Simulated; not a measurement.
A thermal frame of Si (diamond structure), cell Si64, begun in the crystal structure [in the run: it stayed crystalline; mean temperature 294 K (target 300 K); density 2.28 g/cm³], from MD with r2SCAN at 300 K. Level of theory: r2SCAN (plane waves, PAW).

```json
{
  "plane_wave_cutoff": "500 eV",
  "k-points": "Γ only",
  "Fermi-Dirac width": "0.026 eV",
  "spin": "not polarised; no spin-orbit coupling"
}
```

A check of the k-sampling: on the last frame of the same run a denser mesh moved the r2SCAN forces by 0.028 eV/Å rms, the static pressure by -0.78 GPa and the free energy by -101 meV/atom.

```
CELL_PARAMETERS angstrom
     10.93174     0.00000     0.00000
      0.00000    10.93174     0.00000
      0.00000     0.00000    10.93174
ATOMIC_POSITIONS crystal
  Si 0.99322 0.98550 0.26936
  Si 0.12278 0.35722 0.13039
  Si 0.99874 0.23787 0.99972
  Si 0.12223 0.12281 0.38834
  Si 0.23854 0.99322 0.01598
  Si 0.38426 0.35579 0.37156
  Si 0.24509 0.23579 0.25494
  Si 0.37390 0.11284 0.14029
  Si 0.00355 0.99019 0.75812
  Si 0.12962 0.36935 0.62613
  Si 0.99921 0.24713 0.51456
  Si 0.12392 0.11344 0.87245
  Si 0.24403 0.99862 0.51286
  Si 0.37329 0.37197 0.88914
  Si 0.25648 0.24669 0.76261
  Si 0.36518 0.11875 0.64222
  Si 0.99962 0.48634 0.25440
  Si 0.11594 0.86361 0.14416
  Si 0.00021 0.74727 0.01191
  Si 0.12497 0.60611 0.38258
  Si 0.23853 0.49370 0.01069
  Si 0.36326 0.86834 0.39927
  Si 0.24109 0.73874 0.26995
  Si 0.36830 0.61228 0.14197
  Si 0.99805 0.49069 0.75751
  Si 0.12870 0.86679 0.63352
  Si 0.00545 0.72971 0.51498
  Si 0.12346 0.62044 0.88541
  Si 0.26393 0.48134 0.50924
  Si 0.36319 0.86847 0.89113
  Si 0.24861 0.74339 0.76522
  Si 0.37347 0.62527 0.64528
  Si 0.48627 0.98739 0.27105
  Si 0.62819 0.35660 0.14033
  Si 0.49160 0.24017 0.01329
  Si 0.62255 0.11426 0.39688
  Si 0.74596 0.99024 0.02593
  Si 0.87092 0.37131 0.38937
  Si 0.75040 0.23222 0.26268
  Si 0.87701 0.10817 0.13909
  Si 0.48344 0.98628 0.76273
  Si 0.61451 0.36430 0.64754
  Si 0.50125 0.24104 0.51641
  Si 0.61220 0.11342 0.89950
  Si 0.75989 0.00020 0.52160
  Si 0.87302 0.36625 0.88678
  Si 0.74077 0.23136 0.77485
  Si 0.88119 0.12709 0.64738
  Si 0.51098 0.48898 0.25833
  Si 0.62021 0.86387 0.14420
  Si 0.49660 0.73998 0.02926
  Si 0.60678 0.61795 0.38978
  Si 0.74714 0.48698 0.01629
  Si 0.87444 0.86558 0.40268
  Si 0.74565 0.73620 0.27340
  Si 0.87559 0.62432 0.13877
  Si 0.50283 0.49778 0.76856
  Si 0.62262 0.87659 0.64206
  Si 0.49293 0.75722 0.51991
  Si 0.62458 0.61818 0.90228
  Si 0.73355 0.49265 0.51921
  Si 0.87742 0.87574 0.89076
  Si 0.75346 0.74194 0.75874
  Si 0.87147 0.61520 0.64027
```

Q: Give the forces on all atoms (eV/Å), the Kohn-Sham gap at the supercell's Γ point.

A: 
```
atom              Fx Fy Fz
----  --------------------
Si1      0.444 0.390 0.284
Si2    -0.415 0.419 -0.157
Si3    -0.067 -0.631 0.688
Si4   -0.657 -0.616 -0.265
Si5    0.211 -0.015 -0.048
Si6     -0.308 0.420 1.015
Si7      0.418 0.336 0.420
Si8   -0.595 -0.215 -0.501
Si9   -0.499 -0.280 -0.257
Si10    0.104 -0.113 1.369
Si11   -0.232 0.184 -0.433
Si12     0.667 0.730 1.277
Si13    -0.185 0.227 0.259
Si14    -0.027 0.254 0.196
Si15   -1.329 0.347 -0.033
Si16   1.114 -0.145 -0.888
Si17    -0.300 0.117 0.278
Si18    0.735 0.315 -0.050
Si19  -0.370 -0.356 -0.154
Si20    0.152 -0.556 0.834
Si21    0.872 -0.266 0.259
Si22  -0.194 -0.061 -1.009
Si23    0.698 0.251 -0.396
Si24    0.050 -0.082 0.293
Si25    0.386 -0.172 0.251
Si26   -0.533 -0.567 0.182
Si27   -0.302 0.547 -0.122
Si28  -0.836 -0.212 -0.132
Si29   -0.074 1.187 -0.680
Si30    0.671 -0.645 1.014
Si31   -0.440 0.238 -0.037
Si32   0.544 -0.997 -0.745
Si33     1.231 0.094 0.050
Si34   -0.026 0.169 -0.593
Si35     0.087 0.639 0.687
Si36   0.361 -0.392 -0.645
Si37  -0.384 -0.168 -1.111
Si38  -0.517 -0.219 -0.160
Si39     0.180 0.281 0.714
Si40    0.178 0.890 -0.080
Si41     0.937 0.791 0.642
Si42   0.911 -0.172 -0.060
Si43  -0.790 -0.295 -0.074
Si44   0.345 -1.055 -0.699
Si45   -0.862 -0.132 0.200
Si46   -0.422 0.050 -0.203
Si47    0.220 1.035 -0.405
Si48  -0.479 -0.477 -0.242
Si49  -1.503 -0.332 -0.375
Si50     0.201 0.130 1.141
Si51   -0.653 0.228 -1.529
Si52     1.005 0.501 0.958
Si53     0.770 0.352 0.307
Si54  -0.053 -0.763 -0.533
Si55    0.121 0.702 -0.039
Si56  -0.385 -0.908 -0.073
Si57    -0.563 0.285 0.340
Si58   0.678 -0.341 -0.028
Si59   0.359 -1.111 -0.045
Si60    0.172 0.331 -0.994
Si61   0.659 -0.015 -0.317
Si62  -0.669 -0.507 -0.349
Si63    -0.786 0.703 1.503
Si64  -0.026 -0.327 -0.701
```
* **Kohn-Sham gap at the supercell's Γ point**: 0.71 eV
